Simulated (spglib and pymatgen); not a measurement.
Space group C2/c (No. 15); a = 10.463 Å, b = 5.075 Å, c = 21.728 Å, α = 90.00°, β = 94.87°, γ = 90.00°

```tsv
atom	site	symmetry	x	y	z
Mn	8f	1	0.1841	0.3014	0.3185
Mn	8f	1	0.0747	0.1176	0.4298
P	8f	1	0.0267	0.0185	0.3300
P	8f	1	0.2752	0.3096	0.0492
P	8f	1	0.4679	0.1061	0.2000
P	8f	1	0.0790	0.4201	0.0745
P	8f	1	0.2702	0.0919	0.5836
P	8f	1	0.0761	0.1716	0.5368
P	8f	1	0.1711	0.1231	0.2152
P	8f	1	0.3397	0.0098	0.3308
```

Primitive lattice vectors (Å):
```
 5.2314  -2.5373   0.0000
 5.2314   2.5373   0.0000
-1.8442   0.0000  21.6500
```

### Question
Give the reciprocal lattice vectors (with 2π) and the volume of the Brillouin zone.

### Answer
rows in 1/Å:
```
 0.6005  -1.2382   0.0512
 0.6005   1.2382   0.0512
 0.0000   0.0000   0.2902
```

Zone volume 0.4316 Å⁻³.

### Question
Reduce the Γ-centred 7×7×2 Monkhorst–Pack mesh by symmetry and time reversal: how many points are left?

### Answer
32 of 98.

Structure: Materials Project mp-571193, relaxed with DFT. Worked out with spglib and pymatgen to 0.01 Å.
